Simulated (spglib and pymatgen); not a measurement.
Space group P4₂/mnm (No. 136); a = b = 7.028 Å, c = 3.726 Å, α = β = γ = 90.00°

| atom | site | symmetry | x | y | z |
|---|---|---|---|---|---|
| Zr | 2b | m.mm | 0.0000 | 0.0000 | 0.5000 |
| Ni | 8i | m.. | 0.0904 | 0.3450 | 0.0000 |
| As | 4g | m.2m | 0.2830 | 0.2830 | 0.5000 |

Q: How many optical modes are there at Γ, of which symmetry, and which show in IR and Raman spectra?

A: Point group 4/mmm, 14 atoms in the primitive cell, 42 modes. Γ = 3A1g + 3A2g + 3B1g + 3B2g + 3Eg + A1u + 3A2u + 3B1u + B2u + 8Eu. Acoustic: A2u + Eu. IR active: 2A2u + 7Eu. Raman active: 3A1g + 3B1g + 3B2g + 3Eg. Silent: 3A2g + A1u + 3B1u + B2u. (Labels as in phonopy's character tables, standard setting.)

Q: Can this crystal be polar, piezoelectric or chiral, and how many independent tensor components has it?

A: 
- Point group = 4/mmm
- Centre of inversion = yes
- Chiral (Sohncke) group = no
- Spontaneous polarisation = forbidden
- Dielectric tensor = 2 independent; non-zero ε11, ε22, ε33
- Piezoelectric tensor = all zero
- Elastic tensor = 6 independent; non-zero C11, C12, C13, C22, C23, C33, C44, C55, C66

(Cartesian frame: a along x, b in the xy plane; Voigt indices.)

Coordinates from mp-1104853 of the Materials Project (computed, not measured). Worked out with spglib and pymatgen to 0.01 Å.
